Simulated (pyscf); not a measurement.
6 silicon, germanium or tin steps of one kind (elimination, closed-shell): barrier in kJ/mol, from the separated reactants or the lowest minimum found. PySCF, gas phase, ωB97X-D3(BJ)/def2-SVP geometries. Functionals in def2-TZVP; the last column is ωB97M-D3(BJ)/def2-TZVP. Rows were drawn at random from the steps of this kind and element class whose saddle was verified and whose references are stable.

```csv
step,PBE,r²SCAN,M06-2X,ωB97M-D3(BJ)
H₃C–CH(CH₃)–O–SiH₃ -> H₃C–SiH₃ + H₃C–CH=O,333.9,353.4,384.0,377.5
H₃C–SiH(CH₃)–CH₃ → CH₄ + H₂C=SiH–CH₃,361.6,378.3,393.5,395.4
H₃C–N(CH₃)–SiH₃ -> H₂C=N–CH₃ + SiH₄,305.6,325.2,356.5,345.3
H₃Si–Te–Ge:–Cl [singlet] → H₃Si–Cl + :Ge=Te [singlet],101.9,111.3,120.7,119.0
H₃C–CH₂–O–Ge(OH)(OH)–OH → HO–Ge(OH)(OH)–OH + H₂C=CH₂,241.3,261.1,292.9,278.2
HO–SiH₂–O–SiH₂–OH → O=SiH–O–SiH₂–OH + H₂,216.9,232.3,259.8,251.5
```

Differences from the last column (kJ/mol): PBE: mean -34.3, median -35.7, mean size 34.3, lower in 6 of 6; r²SCAN: mean -17.6, median -18.2, mean size 17.6, lower in 6 of 6; M06-2X: mean +6.7, median +7.4, mean size 7.3, lower in 1 of 6. PBE is closest for row 4 (17.1 kJ/mol apart) and farthest for row 1 (43.6 kJ/mol). PBE, r²SCAN and M06-2X carry no added dispersion term. The last column is a level with limits of its own. Each barrier is that of the saddle found. Elements up to Kr have no core potential and no relativistic terms here. Elements past Kr carry the def2 core potentials, without spin-orbit coupling.
